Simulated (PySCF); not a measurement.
Gas-phase reaction: 2 SiH2(NH2)2 + 2 H + Cl2 = 2 SiH2ClNH2 + 2 NH3

Computed with PySCF (xtb for GFN2) and rigid-rotor harmonic-oscillator thermochemistry at 1 bar. † marks an energy on the PBE0/def2-TZVP geometry and frequencies; other levels use their own. MP2 freezes the core. Open shells (unrestricted): H (multiplicity 2); the rest are closed-shell singlets. GFN2 has no spin-polarisation term. No R ln 2 is added for the mirror-image form of SiH2(NH2)2. SiH2(NH2)2, SiH2ClNH2: computed as isolated molecules; such fragments, hydroxides, amides, oligomers or adducts are transient or little studied in the gas. MP2 isn't extrapolated to the basis-set limit; its ΔH°(298 K) is -694.4 kJ in def2-SVP and -696.0 kJ in def2-TZVPP. The harmonic model lacks anharmonicity and excited electronic states, which grow with temperature; levels with a mode under 35 cm⁻¹ are left out. Internal rotation in SiH2(NH2)2, SiH2ClNH2 is treated as a harmonic vibration of one conformer, which makes the entropy rough.

```json
[
 {"level": "BLYP/def2-TZVP†", "ΔE electronic, kJ": "-732", "ΔH°(298 K), kJ": "-687", "ΔS°(298 K), J/K": "-59", "ΔG°(1800 K), kJ": "-522"},
 {"level": "GFN2-xTB", "ΔE electronic, kJ": "-716", "ΔH°(298 K), kJ": "-674", "ΔS°(298 K), J/K": "-45", "ΔG°(1800 K), kJ": "-537"},
 {"level": "M06-2X/def2-TZVP†", "ΔE electronic, kJ": "-730", "ΔH°(298 K), kJ": "-685", "ΔS°(298 K), J/K": "-59", "ΔG°(1800 K), kJ": "-519"},
 {"level": "MP2/def2-TZVPP†", "ΔE electronic, kJ": "-741", "ΔH°(298 K), kJ": "-696", "ΔS°(298 K), J/K": "-59", "ΔG°(1800 K), kJ": "-531"},
 {"level": "PBE/def2-TZVP†", "ΔE electronic, kJ": "-723", "ΔH°(298 K), kJ": "-677", "ΔS°(298 K), J/K": "-59", "ΔG°(1800 K), kJ": "-512"},
 {"level": "PBE0/def2-SVP†", "ΔE electronic, kJ": "-746", "ΔH°(298 K), kJ": "-700", "ΔS°(298 K), J/K": "-59", "ΔG°(1800 K), kJ": "-535"},
 {"level": "r2SCAN/def2-TZVP†", "ΔE electronic, kJ": "-743", "ΔH°(298 K), kJ": "-698", "ΔS°(298 K), J/K": "-59", "ΔG°(1800 K), kJ": "-532"},
 {"level": "LDA/def2-TZVP†", "ΔE electronic, kJ": "-747", "ΔH°(298 K), kJ": "-702", "ΔS°(298 K), J/K": "-59", "ΔG°(1800 K), kJ": "-536"},
 {"level": "ωB97M-V/def2-TZVP†", "ΔE electronic, kJ": "-742", "ΔH°(298 K), kJ": "-697", "ΔS°(298 K), J/K": "-59", "ΔG°(1800 K), kJ": "-532"}
]
```
ΔH° is lowest at LDA/def2-TZVP† and highest at GFN2-xTB. No reference value is set beside these.
